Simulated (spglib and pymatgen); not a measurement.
Simulated powder pattern, Cu Kα, λ = 1.54184 Å (kinematic, ideal powder, no thermal factors, no anomalous dispersion; the 14 strongest lines at most, above 1 %, up to 2θ = 90°):

| 2θ (°) | I/Imax (%) |
|---|---|
| 13.04 | 100 |
| 26.26 | 10 |
| 29.71 | 18 |
| 31.90 | 15 |
| 32.17 | 31 |
| 39.39 | 32 |
| 40.73 | 17 |
| 41.77 | 10 |
| 42.41 | 12 |
| 44.15 | 61 |
| 47.51 | 13 |
| 49.83 | 25 |
| 57.53 | 16 |
| 66.68 | 10.0 |

Task: Which structure gives this pattern?
A) Dy(Mo3Se4)2, R-3, hexagonal axes (No. 148), a = b = 9.5312 Å, c = 11.8891 Å, α = β = 90.00°, γ = 120.00°
B) In(MoSe)3, P6₃/m (No. 176), a = b = 9.2076 Å, c = 4.5134 Å, α = β = 90.00°, γ = 120.00°
C) Li(Mo3Se4)2, R-3, hexagonal axes (No. 148), a = b = 9.7184 Å, c = 11.4821 Å, α = β = 90.00°, γ = 120.00°
D) Mo2RuSe4, P-1 (No. 2), a = 6.7060 Å, b = 6.7128 Å, c = 6.8114 Å, α = 91.98°, β = 94.46°, γ = 93.88°

Result: C, Li(Mo3Se4)2, R-3, hexagonal axes (No. 148), a = b = 9.7184 Å, c = 11.4821 Å, α = β = 90.00°, γ = 120.00°

Other candidates: Dy(Mo3Se4)2, DFT-relaxed, Materials Project mp-1104138; Mo2RuSe4, DFT-relaxed, Materials Project mp-1221499; In(MoSe)3, DFT-relaxed, Materials Project mp-20152.

Structure: Materials Project mp-1104651, relaxed with DFT. (spglib and pymatgen; tolerance 0.01 Å.)
